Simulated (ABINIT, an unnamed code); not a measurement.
# MgTlF3 (Amm2): G0W0 with ABINIT, start to end, part 2 of 3

Aim: the G0W0 gap of MgTlF3 (Amm2) on LDA, step by step.

ABINIT 10.8.3; LDA and many-body steps on it, plane waves. Known limits of the many-body steps: not at the basis limit; exchange with frozen shells missing; no spin-orbit coupling; coarse k mesh.

So far. Step 2 (Ground state): The gap is indirect, with the least direct gap 0.011 eV higher.

## 3. Bands along the symmetry lines

Level of this step: DFT, LDA, plane waves, norm-conserving pseudopotentials (ABINIT).

The cheap functional maps the bands first; the places of the edges decide which points the dearer methods must see.

Input file run.abi:

```
acell 3*1.0 Angstrom
rprim 
  4.077044878800 0.000000000000 0.000000000000
  0.000000000000 2.883305162700 2.881543206600
  0.000000000000 -2.883305162700 2.881543206600
ntypat 3
znucl 12 81 9
natom 5
typat 1 2 3 3 3
xred 
  0.000000000000 0.499222060000 0.499222060000
  0.500000000000 0.997749980000 0.997749980000
  0.500000000000 0.497407680000 0.497407680000
  0.000000000000 0.998264970000 0.497364630000
  0.000000000000 0.497364630000 0.998264970000
pp_dirpath "pseudos"
pseudos "Mg.upf, Tl.upf, F.upf"
ecut 38
iscf -2
irdden 1
kptopt 0
nkpt 92
kpt 
  0.00000000 0.00000000 0.00000000
  0.00000000 0.06250000 -0.06250000
  0.00000000 0.12500000 -0.12500000
  0.00000000 0.18750000 -0.18750000
  0.00000000 0.25000000 -0.25000000
  0.00000000 0.31250000 -0.31250000
  0.00000000 0.37500000 -0.37500000
  0.00000000 0.43750000 -0.43750000
  0.00000000 0.50000000 -0.50000000
  0.00000000 0.50003818 -0.49996182
  0.00000000 0.50007636 -0.49992364
  0.00000000 0.50011454 -0.49988546
  0.00000000 0.50015272 -0.49984728
  0.00000000 0.50019091 -0.49980909
  0.00000000 0.50022909 -0.49977091
  0.00000000 0.50026727 -0.49973273
  0.00000000 0.50030545 -0.49969455
  0.00000000 0.49969455 0.49969455
  0.00000000 0.43723273 0.43723273
  0.00000000 0.37477091 0.37477091
  0.00000000 0.31230909 0.31230909
  0.00000000 0.24984728 0.24984728
  0.00000000 0.18738546 0.18738546
  0.00000000 0.12492364 0.12492364
  0.00000000 0.06246182 0.06246182
  0.00000000 0.00000000 0.00000000
  0.06250000 0.00000000 0.00000000
  0.12500000 0.00000000 0.00000000
  0.18750000 0.00000000 0.00000000
  0.25000000 0.00000000 0.00000000
  0.31250000 0.00000000 0.00000000
  0.37500000 0.00000000 0.00000000
  0.43750000 0.00000000 0.00000000
  0.50000000 0.00000000 0.00000000
  0.50000000 0.06246182 0.06246182
  0.50000000 0.12492364 0.12492364
  0.50000000 0.18738546 0.18738546
  0.50000000 0.24984728 0.24984728
  0.50000000 0.31230909 0.31230909
  0.50000000 0.37477091 0.37477091
  0.50000000 0.43723273 0.43723273
  0.50000000 0.49969455 0.49969455
  0.50000000 0.50030545 -0.49969455
  0.50000000 0.50026727 -0.49973273
  0.50000000 0.50022909 -0.49977091
  0.50000000 0.50019091 -0.49980909
  0.50000000 0.50015272 -0.49984728
  0.50000000 0.50011454 -0.49988546
  0.50000000 0.50007636 -0.49992364
  0.50000000 0.50003818 -0.49996182
  0.50000000 0.50000000 -0.50000000
  0.43750000 0.50000000 -0.50000000
  0.37500000 0.50000000 -0.50000000
  0.31250000 0.50000000 -0.50000000
  0.25000000 0.50000000 -0.50000000
  0.18750000 0.50000000 -0.50000000
  0.12500000 0.50000000 -0.50000000
  0.06250000 0.50000000 -0.50000000
  0.00000000 0.50000000 -0.50000000
  0.00000000 0.00000000 0.00000000
  0.00000000 0.06250000 0.00000000
  0.00000000 0.12500000 0.00000000
  0.00000000 0.18750000 0.00000000
  0.00000000 0.25000000 0.00000000
  0.00000000 0.31250000 0.00000000
  0.00000000 0.37500000 0.00000000
  0.00000000 0.43750000 0.00000000
  0.00000000 0.50000000 0.00000000
  0.06250000 0.50000000 0.00000000
  0.12500000 0.50000000 0.00000000
  0.18750000 0.50000000 0.00000000
  0.25000000 0.50000000 0.00000000
  0.31250000 0.50000000 0.00000000
  0.37500000 0.50000000 0.00000000
  0.43750000 0.50000000 0.00000000
  0.50000000 0.50000000 0.00000000
  0.50000000 0.43750000 0.00000000
  0.50000000 0.37500000 0.00000000
  0.50000000 0.31250000 0.00000000
  0.50000000 0.25000000 0.00000000
  0.50000000 0.18750000 0.00000000
  0.50000000 0.12500000 0.00000000
  0.50000000 0.06250000 0.00000000
  0.50000000 0.00000000 0.00000000
  0.50000000 0.06250000 -0.06250000
  0.50000000 0.12500000 -0.12500000
  0.50000000 0.18750000 -0.18750000
  0.50000000 0.25000000 -0.25000000
  0.50000000 0.31250000 -0.31250000
  0.50000000 0.37500000 -0.37500000
  0.50000000 0.43750000 -0.43750000
  0.50000000 0.50000000 -0.50000000
istwfk *1
nband 29
nbdbuf 2
tolwfr 1e-08
nstep 40
prtwf 0
prtvol 0
indata_prefix "in"
outdata_prefix "out"
tmpdata_prefix "tmp"
```

Command:

```
> OMP_NUM_THREADS=1 mpirun -n 4 abinit run.abi > log
```

Numbers of over 12 decimals in the logs are rounded to 6 here.

The program printed:

```text
.Version 10.8.3 of ABINIT. v10.8.2 released Aug 2026.

 Symmetries : space group Am m 2 (# 38); Bravais oC (1-face-center ortho.)
[... echo of the input left out ...]
== DATASET  1 ==================================================================
-   mpi_nproc: 4, omp_nthreads: 1 (-1 if OMP is not activated)

--- !DatasetInfo
iteration_state: {dtset: 1, }
dimensions: {natom: 5, nkpt: 92, mband: 29, nsppol: 1, nspinor: 1, nspden: 1, mpw: 5146, }
cutoff_energies: {ecut:  38.0, pawecutdg:  -1.0, }
electrons: {nelect:   4.40000000E+01, charge:   0.00000000E+00, occopt:   1.00000000E+00, tsmear:   1.00000000E-02, }

 Real(R)+Recip(G) space primitive vectors, cartesian coordinates (Bohr,Bohr^-1):
 R(1)=  7.7044982  0.0000000  0.0000000  G(1)=  0.1297943  0.0000000  0.0000000
 R(2)=  0.0000000  5.4486571  5.4453275  G(2)=  0.0000000  0.0917657  0.0918218
 R(3)=  0.0000000 -5.4486571  5.4453275  G(3)=  0.0000000 -0.0917657  0.0918218
 Unit cell volume ucvol=  4.5718064E+02 bohr^3
 Angles (23,13,12)=  9.00350235E+01  9.00000000E+01  9.00000000E+01 degrees

 getcut: wavevector=  0.0000  0.0000  0.0000  ngfft=  45  45  45
         ecut(hartree)=     38.000   => boxcut(ratio)=   2.05803

--- Pseudopotential description ------------------------------------------------
- Mg Generated using ONCVPSP code by D. R. Hamann
- 12.00000  10.00000  180309                  znucl, zion, pspdat
12 -1012 1 -1 1510                            pspcod,pspxc,lmax,lloc,mmax
     nproj     2     2     0
  pspatm : epsatm=    9.23542517
         --- l  ekb(1:nproj) -->
             0    2.239033   -0.828749
             1   -6.545315   -2.523783
 pspatm: atomic psp has been read  and splines computed

- Tl Generated using ONCVPSP code by D. R. Hamann
- 81.00000  13.00000  180309                  znucl, zion, pspdat
12 -1012 2 -1 1936                            pspcod,pspxc,lmax,lloc,mmax
     nproj     2     2     2
  pspatm : epsatm=   37.12709760
         --- l  ekb(1:nproj) -->
             0    7.026347    0.979571
[...]
pspatm: atomic psp has been read  and splines computed

- F Generated using ONCVPSP code by D. R. Hamann
-  9.00000   7.00000  201202                  znucl, zion, pspdat
12 -1012 2 -1 824                             pspcod,pspxc,lmax,lloc,mmax
     nproj     2     2     1
  pspatm : epsatm=    4.94580260
         --- l  ekb(1:nproj) -->
[...]
2   -2.364936
 pspatm: atomic psp has been read  and splines computed

--------------------------------------------------------------------------------

================================================================================
 prteigrs : about to open file out_EIG
 Non-SCF case, kpt    1 (  0.00000  0.00000  0.00000), residuals and eigenvalues=
  2.94E-09  2.26E-09  7.94E-09  2.92E-09  2.68E-09  9.11E-09  3.18E-09  6.16E-09
[...]
Non-SCF case, kpt   92 (  0.50000  0.50000 -0.50000), residuals and eigenvalues=
[...]
-1.3404E-01 -8.2673E-02 -8.2666E-02 -8.2652E-02 -3.5080E-02 -3.5062E-02
  3.3698E-03  3.3867E-03  3.3913E-03  6.0150E-03  3.2900E-01  3.2910E-01
[...]
--- !ResultsGS
iteration_state: {dtset: 1, }
comment   : Summary of ground state results
lattice_vectors:
- [  7.7044982,   0.0000000,   0.0000000, ]
- [  0.0000000,   5.4486571,   5.4453275, ]
- [  0.0000000,  -5.4486571,   5.4453275, ]
lattice_lengths: [   7.70450,    7.70321,    7.70321, ]
lattice_angles: [ 90.035,  90.000,  90.000, ] # degrees, (23, 13, 12)
lattice_volume:   4.5718064E+02
convergence: {deltae:  0.000E+00, res2:  0.000E+00, residm:  9.986E-09, diffor:  0.000E+00, }
etotal    :  -1.93949254E+02
entropy   :   0.00000000E+00
fermie    :   7.11812918E-02
cartesian_stress_tensor: null
pressure_GPa: null
xred      :
- [  0.0000E+00,   4.9922E-01,   4.9922E-01, Mg]
- [  5.0000E-01,   9.9775E-01,   9.9775E-01, Tl]
- [  5.0000E-01,   4.9741E-01,   4.9741E-01,  F]
- [  0.0000E+00,   9.9826E-01,   4.9736E-01,  F]
- [  0.0000E+00,   4.9736E-01,   9.9826E-01,  F]
cartesian_forces: null
force_length_stats: {min: null, max: null, mean: null, }

 Integrated electronic density in atomic spheres:
 ------------------------------------------------
 Atom  Sphere_radius  Integrated_density
[...]
================================================================================

 ----iterations are completed or convergence reached----

 Mean square residual over all n,k,spin=   55.376E-10; max=  99.863E-10
 reduced coordinates (array xred) for    5 atoms
[...]
0.000000000000      0.998264970000      0.497364630000
       0.000000000000      0.497364630000      0.998264970000

 cartesian coordinates (angstrom) at end:
    1      0.000000     0.000000     2.877060
    2      2.038522     0.000000     5.750119
    3      2.038522     0.000000     2.866603
    4      0.000000     1.444249     4.309721
    5      0.000000    -1.444249     4.309721
 length scales=  1.889726125908  1.889726125908  1.889726125908 bohr
              =  1.000000000000  1.000000000000  1.000000000000 angstroms
 prteigrs : about to open file out_EIG
 Eigenvalues (hartree) for nkpt=  92  k points:
 kpt#   1, nband= 29, wtk=  1.00000, kpt=  0.0000  0.0000  0.0000 (reduced coord)
[...]
kpt#   2, nband= 29, wtk=  1.00000, kpt=  0.0000  0.0625 -0.0625 (reduced coord)
[...]
kpt#   3, nband= 29, wtk=  1.00000, kpt=  0.0000  0.1250 -0.1250 (reduced coord)
[...]
kpt#  91, nband= 29, wtk=  1.00000, kpt=  0.5000  0.4375 -0.4375 (reduced coord)
[...]
0.33000    0.45189    0.45288    0.45700    0.51457
 kpt#  92, nband= 29, wtk=  1.00000, kpt=  0.5000  0.5000 -0.5000 (reduced coord)
[...]
-0.23384   -0.23384   -0.23058   -0.23058   -0.13404   -0.08267   -0.08267   -0.08265
  -0.03508   -0.03506    0.00337    0.00339    0.00339    0.00601    0.32900    0.32910
   0.32915    0.44886    0.44890    0.44899    0.51121

== END DATASET(S) ==============================================================
================================================================================

 -outvars: echo values of variables after computation  --------
            nband          29
             nkpt          92
          spgroup          38
 [... the other variables as echoed above ...]

 Calculation completed.
```

This step gave:

```
gap                        : 4.044 eV
k of the valence top       : 0.5, 0.5, 0
k of the conduction bottom : 0, 0.5, 0
least direct gap           : 4.055 eV
```

The gap is 4.044 eV, as in the run before at this level.

Electronic bands along the path, in eV, zero at the top of the highest filled band:

| point | band 19 | band 20 | band 21 | band 22 | band 23 | band 24 | band 25 | band 26 |
| --- | --- | --- | --- | --- | --- | --- | --- | --- |
| Γ | -2.43 | -2.33 | -2.33 | -2.33 | 8.21 | 8.66 | 8.67 | 8.67 |
| halfway | -2.50 | -2.47 | -2.17 | -0.58 | 5.79 | 6.59 | 8.14 | 10.21 |
| Y | -2.56 | -2.56 | -1.80 | 0.00 | 5.53 | 5.54 | 7.77 | 9.96 |
| halfway | -2.56 | -2.56 | -1.80 | 0.00 | 5.53 | 5.54 | 7.77 | 9.96 |
| F0 | -2.56 | -2.56 | -1.80 | 0.00 | 5.53 | 5.54 | 7.77 | 9.96 |
| jump to Δ0 | -2.56 | -2.56 | -1.80 | 0.00 | 5.53 | 5.54 | 7.77 | 9.96 |
| halfway | -2.50 | -2.47 | -2.17 | -0.57 | 5.79 | 6.59 | 8.14 | 10.21 |
| Γ | -2.43 | -2.33 | -2.33 | -2.33 | 8.21 | 8.66 | 8.67 | 8.67 |
| halfway | -2.43 | -2.30 | -2.29 | -1.14 | 5.84 | 8.36 | 8.36 | 9.46 |
| Z | -2.42 | -2.21 | -2.21 | -0.01 | 4.04 | 8.06 | 8.07 | 10.58 |
| halfway | -2.16 | -2.10 | -2.02 | -0.36 | 5.37 | 6.38 | 7.40 | 10.64 |
| B0 | -1.85 | -1.84 | -1.84 | -1.77 | 7.02 | 7.02 | 7.02 | 10.28 |
| jump to G0 | -1.85 | -1.84 | -1.84 | -1.77 | 7.02 | 7.02 | 7.02 | 10.28 |
| halfway | -1.85 | -1.84 | -1.84 | -1.77 | 7.02 | 7.02 | 7.02 | 10.28 |
| T | -1.85 | -1.84 | -1.84 | -1.77 | 7.02 | 7.02 | 7.02 | 10.28 |
| halfway | -2.08 | -2.08 | -1.82 | -0.81 | 6.15 | 6.16 | 7.32 | 10.10 |
| Y | -2.56 | -2.56 | -1.80 | 0.00 | 5.53 | 5.54 | 7.77 | 9.96 |
| jump to Γ | -2.43 | -2.33 | -2.33 | -2.33 | 8.21 | 8.66 | 8.67 | 8.67 |
| halfway | -2.43 | -2.30 | -2.30 | -1.14 | 5.84 | 8.35 | 8.36 | 9.46 |
| S | -2.42 | -2.21 | -2.21 | -0.01 | 4.04 | 8.06 | 8.07 | 10.58 |
| halfway | -2.56 | -2.37 | -2.06 | -0.02 | 4.75 | 6.56 | 7.92 | 10.48 |
| R | -2.56 | -2.56 | -1.80 | 0.00 | 5.54 | 5.54 | 7.77 | 9.96 |
| halfway | -2.56 | -2.37 | -2.06 | -0.02 | 4.75 | 6.56 | 7.92 | 10.48 |
| Z | -2.42 | -2.21 | -2.21 | -0.01 | 4.04 | 8.06 | 8.07 | 10.58 |
| halfway | -2.16 | -2.10 | -2.03 | -0.36 | 5.37 | 6.38 | 7.40 | 10.64 |
| T | -1.85 | -1.84 | -1.84 | -1.77 | 7.02 | 7.02 | 7.02 | 10.28 |

## 4. Empty states on the mesh, 2×2×2 mesh, 59 bands

The sums over transitions need many empty states on a uniform mesh; this step solves for them.

Input file run.abi:

```
acell 3*1.0 Angstrom
rprim 
  4.077044878800 0.000000000000 0.000000000000
  0.000000000000 2.883305162700 2.881543206600
  0.000000000000 -2.883305162700 2.881543206600
ntypat 3
znucl 12 81 9
natom 5
typat 1 2 3 3 3
xred 
  0.000000000000 0.499222060000 0.499222060000
  0.500000000000 0.997749980000 0.997749980000
  0.500000000000 0.497407680000 0.497407680000
  0.000000000000 0.998264970000 0.497364630000
  0.000000000000 0.497364630000 0.998264970000
pp_dirpath "pseudos"
pseudos "Mg.upf, Tl.upf, F.upf"
ecut 38
ngkpt 2 2 2
nshiftk 1
shiftk 0 0 0
kptopt 1
chksymbreak 0
iscf -2
irdden 1
istwfk *1
nband 59
nbdbuf 4
tolwfr 1e-09
nstep 60
prtvol 0
indata_prefix "in"
outdata_prefix "out"
tmpdata_prefix "tmp"
```

The program printed:

```text
.Version 10.8.3 of ABINIT. v10.8.2 released Aug 2026.

 Symmetries : space group Am m 2 (# 38); Bravais oC (1-face-center ortho.)
[... echo of the input left out ...]
== DATASET  1 ==================================================================
-   mpi_nproc: 4, omp_nthreads: 1 (-1 if OMP is not activated)

--- !DatasetInfo
iteration_state: {dtset: 1, }
dimensions: {natom: 5, nkpt: 6, mband: 59, nsppol: 1, nspinor: 1, nspden: 1, mpw: 5137, }
cutoff_energies: {ecut:  38.0, pawecutdg:  -1.0, }
electrons: {nelect:   4.40000000E+01, charge:   0.00000000E+00, occopt:   1.00000000E+00, tsmear:   1.00000000E-02, }

 Real(R)+Recip(G) space primitive vectors, cartesian coordinates (Bohr,Bohr^-1):
 R(1)=  7.7044982  0.0000000  0.0000000  G(1)=  0.1297943  0.0000000  0.0000000
 R(2)=  0.0000000  5.4486571  5.4453275  G(2)=  0.0000000  0.0917657  0.0918218
 R(3)=  0.0000000 -5.4486571  5.4453275  G(3)=  0.0000000 -0.0917657  0.0918218
 Unit cell volume ucvol=  4.5718064E+02 bohr^3
 Angles (23,13,12)=  9.00350235E+01  9.00000000E+01  9.00000000E+01 degrees

 getcut: wavevector=  0.0000  0.0000  0.0000  ngfft=  45  45  45
         ecut(hartree)=     38.000   => boxcut(ratio)=   2.05803

--- Pseudopotential description ------------------------------------------------
- Mg Generated using ONCVPSP code by D. R. Hamann
- 12.00000  10.00000  180309                  znucl, zion, pspdat
12 -1012 1 -1 1510                            pspcod,pspxc,lmax,lloc,mmax
     nproj     2     2     0
  pspatm : epsatm=    9.23542517
         --- l  ekb(1:nproj) -->
             0    2.239033   -0.828749
             1   -6.545315   -2.523783
 pspatm: atomic psp has been read  and splines computed

- Tl Generated using ONCVPSP code by D. R. Hamann
- 81.00000  13.00000  180309                  znucl, zion, pspdat
12 -1012 2 -1 1936                            pspcod,pspxc,lmax,lloc,mmax
     nproj     2     2     2
  pspatm : epsatm=   37.12709760
         --- l  ekb(1:nproj) -->
             0    7.026347    0.979571
[...]
pspatm: atomic psp has been read  and splines computed

- F Generated using ONCVPSP code by D. R. Hamann
-  9.00000   7.00000  201202                  znucl, zion, pspdat
12 -1012 2 -1 824                             pspcod,pspxc,lmax,lloc,mmax
     nproj     2     2     1
  pspatm : epsatm=    4.94580260
         --- l  ekb(1:nproj) -->
[...]
2   -2.364936
 pspatm: atomic psp has been read  and splines computed

--------------------------------------------------------------------------------

================================================================================
 prteigrs : about to open file out_EIG
 Non-SCF case, kpt    1 (  0.00000  0.00000  0.00000), residuals and eigenvalues=
  4.65E-10  4.03E-10  1.62E-10  6.23E-10  4.52E-10  5.33E-10  1.76E-10  1.62E-10
  6.43E-10  5.62E-10  9.12E-10  7.71E-10  2.35E-10  3.25E-10  8.80E-10  5.03E-10
  3.69E-10  8.77E-10  1.65E-10  4.27E-10  2.54E-10  2.32E-10  4.16E-10  8.06E-10
[...]
-2.5765E+00 -1.3793E+00 -1.3793E+00 -1.3793E+00 -7.1552E-01 -6.9046E-01
 -6.9044E-01 -2.3678E-01 -2.3678E-01 -2.3337E-01 -2.3337E-01 -2.3337E-01
 -9.0196E-02 -9.0187E-02 -9.0181E-02 -4.2130E-02 -1.8352E-02 -1.8339E-02
[...]
1.0021E+00  1.0022E+00  1.0247E+00  1.0248E+00  1.0252E+00  1.1826E+00
  1.1827E+00  1.2750E+00  1.4165E+00  1.4166E+00  1.4166E+00  1.4210E+00
  1.4210E+00  1.4215E+00  1.4641E+00  1.4642E+00  1.4645E+00
 prteigrs : prtvol=0 or 1, do not print more k-points.

--- !ResultsGS
iteration_state: {dtset: 1, }
comment   : Summary of ground state results
lattice_vectors:
- [  7.7044982,   0.0000000,   0.0000000, ]
- [  0.0000000,   5.4486571,   5.4453275, ]
- [  0.0000000,  -5.4486571,   5.4453275, ]
lattice_lengths: [   7.70450,    7.70321,    7.70321, ]
lattice_angles: [ 90.035,  90.000,  90.000, ] # degrees, (23, 13, 12)
lattice_volume:   4.5718064E+02
convergence: {deltae:  0.000E+00, res2:  0.000E+00, residm:  9.966E-10, diffor:  0.000E+00, }
etotal    :  -1.93949254E+02
entropy   :   0.00000000E+00
fermie    :   7.11812918E-02
cartesian_stress_tensor: null
pressure_GPa: null
xred      :
- [  0.0000E+00,   4.9922E-01,   4.9922E-01, Mg]
- [  5.0000E-01,   9.9775E-01,   9.9775E-01, Tl]
- [  5.0000E-01,   4.9741E-01,   4.9741E-01,  F]
- [  0.0000E+00,   9.9826E-01,   4.9736E-01,  F]
- [  0.0000E+00,   4.9736E-01,   9.9826E-01,  F]
cartesian_forces: null
force_length_stats: {min: null, max: null, mean: null, }

 Integrated electronic density in atomic spheres:
 ------------------------------------------------
 Atom  Sphere_radius  Integrated_density
[...]
================================================================================

 ----iterations are completed or convergence reached----

 Mean square residual over all n,k,spin=   53.290E-11; max=  99.665E-11
 reduced coordinates (array xred) for    5 atoms
[...]
0.000000000000      0.497364630000      0.998264970000

 cartesian coordinates (angstrom) at end:
    1      0.000000     0.000000     2.877060
    2      2.038522     0.000000     5.750119
    3      2.038522     0.000000     2.866603
    4      0.000000     1.444249     4.309721
    5      0.000000    -1.444249     4.309721
 length scales=  1.889726125908  1.889726125908  1.889726125908 bohr
              =  1.000000000000  1.000000000000  1.000000000000 angstroms
 prteigrs : about to open file out_EIG
 Eigenvalues (hartree) for nkpt=   6  k points:
 kpt#   1, nband= 59, wtk=  0.12500, kpt=  0.0000  0.0000  0.0000 (reduced coord)
[...]
0.91369    0.91404    1.00210    1.00223    1.02471    1.02480    1.02523    1.18264
   1.18271    1.27495    1.41653    1.41658    1.41665    1.42098    1.42105    1.42151
   1.46408    1.46419    1.46454
 prteigrs : prtvol=0 or 1, do not print more k-points.

== END DATASET(S) ==============================================================
================================================================================

 -outvars: echo values of variables after computation  --------
            nband          59
             nkpt           6
          spgroup          38
 [... the other variables as echoed above ...]

 Calculation completed.
```

This step gave:

| Property | Result |
| --- | --- |
| gap | 4.044 eV |
| k of the valence top | 0.5, 0.5, 0 |
| k of the conduction bottom | 0, 0.5, 0 |
| least direct gap | 4.055 eV |
| k points computed | 6 |
| lowest point of the top converged band, above the valence top | 31.70 eV |

On this mesh the gap is 4.044 eV.

(Part 2 of 3 ends here.)

[Paths, hosts, dates, memory and timing lines, banners, echoed tables and standing remarks are left out of the program output.]

[Logs are printed without paths, hosts, clocks, repeated set-up lines and the standing remarks that a program may print on its own settings, such as how far it seeks lower states.]

[Runs of the session that timed out or met a known fault of the program may be left out.]

[Hosts, paths, dates, database ids (printed as entryN), source tags and the programs' standing remarks are cut or masked in the printed files.]

[G0W0 gaps are taken among the corrected bands and points alone; a level outside them can change the order at an edge.]

[Where the unnamed code stands beside ABINIT at settings called matched, ABINIT's density can come from a denser mesh and the files from another edition; pairs whose starting gaps differed by over 0.03 eV were left out, so agreement reads better than it is.]
